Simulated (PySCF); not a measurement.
Gas-phase reaction: (CH3)2SiH2 + H3SiCCH → 2 CH3SiH2 + C2H2 (acetylene)

Computed with PySCF and rigid-rotor harmonic-oscillator thermochemistry at 1 bar. † marks an energy on the PBE0/def2-TZVP geometry and frequencies. MP2 and CCSD(T) freeze the core. Open shells (unrestricted): CH3SiH2 (multiplicity 2); the rest are closed-shell singlets. B3LYP is the form with VWN-RPA correlation. CH3SiH2: computed as isolated molecules; such fragments, hydroxides, amides, oligomers or adducts are transient or little studied in the gas. MP2 isn't extrapolated to the basis-set limit; its ΔH°(298 K) is 349.3 kJ in def2-SVP and 368.8 kJ in def2-TZVPP. CCSD(T) isn't extrapolated to the basis-set limit; its ΔH°(298 K) is 343.9 kJ in def2-SVP and 361.0 kJ in def2-TZVPP. The harmonic model lacks anharmonicity and excited electronic states, which grow with temperature; levels with a mode under 35 cm⁻¹ are left out. Internal rotation in (CH3)2SiH2, CH3SiH2 is treated as a harmonic vibration of one conformer, which makes the entropy rough.

| level | ΔE electronic, kJ | ΔH°(298 K), kJ | ΔS°(298 K), J/K | ΔG°(800 K), kJ |
|---|---|---|---|---|
| B3LYP/def2-TZVP† | 350 | 344 | 171 | 207 |
| CCSD(T)/def2-SVP† | 350 | 344 | 171 | 207 |
| CCSD(T)/def2-TZVPP† | 367 | 361 | 171 | 225 |
| HF/def2-TZVP† | 294 | 287 | 171 | 151 |
| M06-2X/def2-TZVP† | 357 | 351 | 171 | 214 |
| MP2/def2-SVP† | 355 | 349 | 171 | 213 |
| PBE/def2-TZVP† | 343 | 337 | 171 | 200 |
| PBE0/def2-QZVP† | 347 | 341 | 171 | 205 |
| r2SCAN/def2-TZVP† | 347 | 341 | 171 | 204 |
| LDA/def2-TZVP† | 388 | 382 | 171 | 245 |
ΔH° is lowest at HF/def2-TZVP† and highest at LDA/def2-TZVP†. No reference value is set beside these.
